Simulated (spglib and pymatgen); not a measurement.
Film: BaRhF6, R-3m, hexagonal axes (No. 166), a = b = 7.4677 Å, c = 7.2027 Å, α = β = 90.00°, γ = 120.00°.

Substrate: InP, F-43m (No. 216), a = b = c = 5.9039 Å, α = β = γ = 90.00°; face (110).

**Question.** Find a small coincidence cell for low-index faces of BaRhF6 on InP (110), and its misfit.

**Answer.** This is not unique; one that fits is lattice matching after Zur and McGill, cells up to 250 Å², about 3 % in length and 1 % in angle, strain as put on the film; geometry alone, chemistry at the interface ignored.

| film face | film meshes | substrate meshes | area (Å²) | side 1 (Å) | side 2 (Å) | angle (°) | strain 1 (%) | strain 2 (%) |
|---|---|---|---|---|---|---|---|---|
| (001) | none | – | – | – | – | – | – | – |
| (100) | 4 | 9 | 221.8 | 7.23 | 30.68 | 90.0 | +0.4 | +2.7 |
| (110) | 4 | 5 | 123.2 | 7.23 | 17.21 | 82.0 | +0.4 | -1.1 |
| (012) | none | – | – | – | – | – | – | – |

InP: The structure is the DFT-relaxed one (GGA, GGA+U or r2SCAN) of Materials Project entry mp-20351.

Coordinates from mp-7660 of the Materials Project (computed, not measured). By spglib and pymatgen, symprec 0.01 Å.
